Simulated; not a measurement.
In doubt: one-shot GW on d or f shells is unsure, so the values of those runs are not to be relied on.

Excitons in BaNaCeNbO6 (F-43m).

```yaml
crystal:
  lattice:
    - [0.00000, 4.26253, 4.26253]
    - [4.26253, 0.00000, 4.26253]
    - [4.26253, 4.26253, 0.00000]
  atoms:
    - { symbol: Na, position: [0.25000, 0.25000, 0.25000] }
    - { symbol: Ba, position: [0.75000, 0.75000, 0.75000] }
    - { symbol: Ce, position: [0.00000, 0.00000, 0.00000] }
    - { symbol: Nb, position: [0.50000, 0.50000, 0.50000] }
    - { symbol: O, position: [0.73710, 0.26290, 0.26290] }
    - { symbol: O, position: [0.26290, 0.73710, 0.73710] }
    - { symbol: O, position: [0.73710, 0.73710, 0.26290] }
    - { symbol: O, position: [0.26290, 0.26290, 0.73710] }
    - { symbol: O, position: [0.26290, 0.73710, 0.26290] }
    - { symbol: O, position: [0.73710, 0.26290, 0.73710] }
```

The cell and positions are those that the Materials Project relaxed with its own functionals (PBE, PBE+U or r2SCAN), kept fixed. Spin-orbit coupling is left out unless a run names it.

A Bethe-Salpeter run (PBE orbitals; 4×4×4 mesh, bands v18 to c7, scissors 2.296 eV, screening to 150 eV, broadening 0.15 eV) has a direct gap of 4.32 eV among its transition levels and RPA ε∞ of 5.41.

How strongly is the lowest exciton bound, is it bright, and where is the triplet?

The lowest singlet lies at 3.605 eV, 0.716 eV below the direct gap of 4.320 eV; all 12 listed states are dark or nearly so. The lowest triplet lies 4 meV below the lowest singlet, which need not be its partner. Averaged over the axes and within the window, the tallest peak of ε₂ lies at 6.1 eV without the electron-hole interaction and at 5.1 eV with it (not always the same feature), and its height goes from 4.1 to 5.3; the share of the area under ε₂ that lies below the direct gap goes from 3 % (broadening alone) to 21 %. One cell of this mesh carries a screened Coulomb term of about 0.35 eV (Madelung constant of a cube times e² over ε∞ and the supercell's size), and the binding is 2.0 times that, so the term does not set it; only a second mesh can show it settled.

Limits: static screening, a rigid shift from a G0W0 run not at the basis limit; f levels unsure; no spin polarisation; f levels unsure; no spin-orbit coupling.

The run (G0W0 and BSE, PBE, BaNaCeNbO6, 10 atoms, k-mesh 4×4×4, cutoff 420 eV, 251 empty bands, screening cutoff 150 eV, plasmon pole) took 45 s on 1 × NVIDIA H100 80GB HBM3 (shared by up to 6 runs) with 2 threads of AMD EPYC 7R13 (Zen 3), shared host.

[Paths, hosts, dates, memory and timing lines, banners, echoed tables and standing remarks are left out of the program output.]

[Logs are printed without paths, hosts, clocks, repeated set-up lines and the standing remarks that a program may print on its own settings, such as how far it seeks lower states.]

[Runs of the session that timed out or met a known fault of the program may be left out.]

[Cells called generated may have been cut or substituted from an entry of the Crystallography Open Database or the Materials Project.]

[Hosts, paths, dates, database ids (printed as entryN), source tags and the programs' standing remarks are cut or masked in the printed files.]
